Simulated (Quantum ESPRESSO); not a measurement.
**Input and output of a self-consistent single point for a (110) slab of Li (cut from a parent of space group no. 229; 3 atoms in the cell) (Quantum ESPRESSO)**

Method: PBEsol, GBRV 1.5 ultrasoft (PBESOL) pseudopotentials (plane waves; Quantum ESPRESSO).

The input file:

```fortran
&control
  calculation = 'scf',
  prefix = 'Li',
  outdir = './tmp/',
  pseudo_dir = './',
  tprnfor = .true.,
  tstress = .true.,
/
&system
  ibrav = 9,
  A = 3.5004700029,
  B = 4.9504126037,
  C = 18.9504120000,
  nat = 3,
  ntyp = 1,
  ecutwfc = 40,
  ecutrho = 200,
  occupations = 'smearing',
  smearing = 'gauss',
  degauss = 0.0073499,
/
&electrons
  conv_thr = 1.0d-9,
  mixing_beta = 0.4,
  mixing_mode = 'local-TF',
/
ATOMIC_SPECIES
Li     6.9400  li_pbesol_v1.4.uspp.F.UPF
ATOMIC_POSITIONS crystal
Li    0.0000000000    0.0000000000    0.3693850000
Li    0.5000000000   -0.5000000000    0.5000000000
Li    0.0000000000    0.0000000000    0.6306150000
K_POINTS automatic
8 8 1  0 0 0
```

Log, with long lists cut:

```
     G-vector sticks info
     --------------------
     sticks:   dense  smooth     PW     G-vecs:    dense   smooth      PW
     Sum         487     395    129                52883    37951    6957

     bravais-lattice index     =            9
     lattice parameter (alat)  =       6.6149  a.u.
     unit-cell volume          =    1108.0338 (a.u.)^3
     number of atoms/cell      =            3
     number of atomic types    =            1
     number of electrons       =         9.00
     number of Kohn-Sham states=            9
     kinetic-energy cutoff     =      40.0000  Ry
     charge density cutoff     =     200.0000  Ry
     scf convergence threshold =      1.0E-09
     mixing beta               =       0.4000
     number of iterations used =            8  local-TF  mixing
     Exchange-correlation= SLA  PW   PSX  PSC
                           (   1   4  10   8   0   0   0)

     crystal axes: (cart. coord. in units of alat)
               a(1) = (   0.500000   0.707107   0.000000 )
               a(2) = (  -0.500000   0.707107   0.000000 )
               a(3) = (   0.000000   0.000000   5.413676 )

     reciprocal axes: (cart. coord. in units 2 pi/alat)
               b(1) = (  1.000000  0.707107 -0.000000 )
               b(2) = ( -1.000000  0.707107  0.000000 )
               b(3) = (  0.000000 -0.000000  0.184717 )

     ./li_pbesol_v1.4.uspp.F.UPF
     Pseudo is Ultrasoft, Zval =  3.0
     Using radial grid of  751 points,  5 beta functions with:
     Q(r) pseudized with 10 coefficients,  rinner =    1.150   1.150   1.150

     atomic species   valence    mass     pseudopotential
     Li                3.00     6.94000     Li( 1.00)

      8 Sym. Ops., with inversion, found

   Cartesian axes

     site n.     atom                  positions (alat units)
         1        Li     tau(   1) = (   0.0000000   0.0000000   1.9997309  )
         2        Li     tau(   2) = (   0.5000000   0.0000000   2.7068382  )
         3        Li     tau(   3) = (   0.0000000   0.0000000   3.4139456  )

     number of k points=    21  Gaussian smearing, width (Ry)=  0.0073
                       cart. coord. in units 2pi/alat
        k(    1) = (   0.0000000   0.0000000   0.0000000), wk =   0.0312500
        k(    2) = (  -0.1250000   0.0883883   0.0000000), wk =   0.1250000
        k(    3) = (  -0.2500000   0.1767767   0.0000000), wk =   0.1250000
   [... 18 lines left out ...]

     Dense  grid:    52883 G-vectors     FFT dimensions: (  25,  25, 162)

     Smooth grid:    37951 G-vectors     FFT dimensions: (  24,  24, 150)

     Initial potential from superposition of free atoms

     starting charge       7.6476, renormalised to       9.0000

     negative rho (up, down):  6.644E-05 0.000E+00

     Self-consistent Calculation

     iteration #  1     ecut=    40.00 Ry     beta= 0.40
     Davidson diagonalization with overlap
     ethr =  1.00E-02,  avg # of iterations =  4.6

     negative rho (up, down):  4.067E-07 0.000E+00

     total energy              =     -43.24872919 Ry
     estimated scf accuracy    <       0.53226553 Ry

     iteration #  2     ecut=    40.00 Ry     beta= 0.40
     Davidson diagonalization with overlap
     ethr =  5.91E-03,  avg # of iterations =  1.0

     total energy              =     -43.04283537 Ry
     estimated scf accuracy    <       0.29392566 Ry

     iteration #  3     ecut=    40.00 Ry     beta= 0.40
     Davidson diagonalization with overlap
     ethr =  3.27E-03,  avg # of iterations =  1.0

     total energy              =     -43.06168676 Ry
     estimated scf accuracy    <       0.01171593 Ry

   [... 8 blocks of this kind left out ...]

     iteration # 12     ecut=    40.00 Ry     beta= 0.40
     Davidson diagonalization with overlap
     ethr =  5.53E-10,  avg # of iterations =  1.0

     negative rho (up, down):  4.720E-07 0.000E+00

     total energy              =     -43.06836485 Ry
     estimated scf accuracy    <       0.00000003 Ry

     iteration # 13     ecut=    40.00 Ry     beta= 0.40
     Davidson diagonalization with overlap
     ethr =  2.86E-10,  avg # of iterations =  1.8

     negative rho (up, down):  5.525E-07 0.000E+00

     End of self-consistent calculation

          k = 0.0000 0.0000 0.0000 (  4747 PWs)   bands (ev):

   -48.0563 -48.0562 -47.6048  -4.7618  -3.7962  -2.2309  -1.2680   1.1975
     1.9532

          k =-0.1250 0.0884 0.0000 (  4751 PWs)   bands (ev):

   -48.0551 -48.0551 -47.6036  -4.5442  -3.5765  -1.9945  -0.9842   1.4473
     2.2281

   [... 19 blocks of this kind left out ...]

     the Fermi energy is    -1.5110 ev

!    total energy              =     -43.06836485 Ry
     estimated scf accuracy    <          7.5E-10 Ry
     smearing contrib. (-TS)   =      -0.00047836 Ry
     internal energy E=F+TS    =     -43.06788649 Ry

     The total energy is F=E-TS. E is the sum of the following terms:
     one-electron contribution =    -105.71501481 Ry
     hartree contribution      =      48.30149439 Ry
     xc contribution           =      -9.75281561 Ry
     ewald contribution        =      24.09844953 Ry

     convergence has been achieved in  13 iterations

     Forces acting on atoms (cartesian axes, Ry/au):

     atom    1 type  1   force =     0.00000000    0.00000000    0.00464503
     atom    2 type  1   force =     0.00000000    0.00000000    0.00000000
     atom    3 type  1   force =     0.00000000    0.00000000   -0.00464503

     Total force =     0.006569     Total SCF correction =     0.000003

          total   stress  (Ry/bohr**3)                   (kbar)     P=       -3.02
  -0.00003242   0.00000000   0.00000000           -4.77        0.00        0.00
  -0.00000000   0.00000989   0.00000000           -0.00        1.46        0.00
   0.00000000   0.00000000  -0.00003902            0.00        0.00       -5.74

   JOB DONE.
```

The run converged in 13 iterations.

The starting cell has typed, rounded lattice constants, without a prior relaxation at this level. The slab is cut from that crystal, and its faces are unrelaxed. Its lattice was rescaled by up to half a per cent.
